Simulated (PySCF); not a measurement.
Gas-phase reaction: 2 SiH = 2 Si + H2

Energies from PySCF (xtb for GFN2), thermal terms from the rigid-rotor harmonic-oscillator model, ideal gas at 1 bar. Table values come from the NASA 1993 polynomials. † marks an energy on the PBE0/def2-TZVP geometry and frequencies; other levels use their own. MP2 and CCSD(T) freeze the core. 6-31G* has spherical d functions here. Open shells (unrestricted): SiH (multiplicity 2, electronic degeneracy 4), Si (multiplicity 3, electronic degeneracy 9); the rest are closed-shell singlets. GFN2 has no spin-polarisation term. Spin-orbit splitting is ignored; it lowers the true energy and changes the entropy of SiH, Si. B3LYP is the form with VWN-RPA correlation. MP2 isn't extrapolated to the basis-set limit; its ΔH°(298 K) is 128.6 kJ in def2-SVP and 137.3 kJ in def2-TZVPP. CCSD(T) isn't extrapolated to the basis-set limit; its ΔH°(298 K) is 139.1 kJ in def2-SVP and 153.7 kJ in def2-TZVPP. The harmonic model lacks anharmonicity and excited electronic states, which grow with temperature; levels with a mode under 35 cm⁻¹ are left out. The table's entry may be an old estimate for SiH (not checked at source).

```tsv
level	ΔH°(298 K), kJ	minus table	ΔG°(600 K), kJ
table	146.7	-	102.9
B3LYP/6-31G*	159.9	13.2	116.1
CCSD(T)/def2-SVP†	139.1	-7.6	95.1
GFN2-xTB	282.2	135.5	237.7
MP2/def2-TZVPP†	137.3	-9.4	93.3
PBE/def2-SVP	173.9	27.2	129.9
PBE0/def2-SVP†	168.2	21.5	124.3
r2SCAN/def2-TZVP†	159.5	12.8	115.5
```
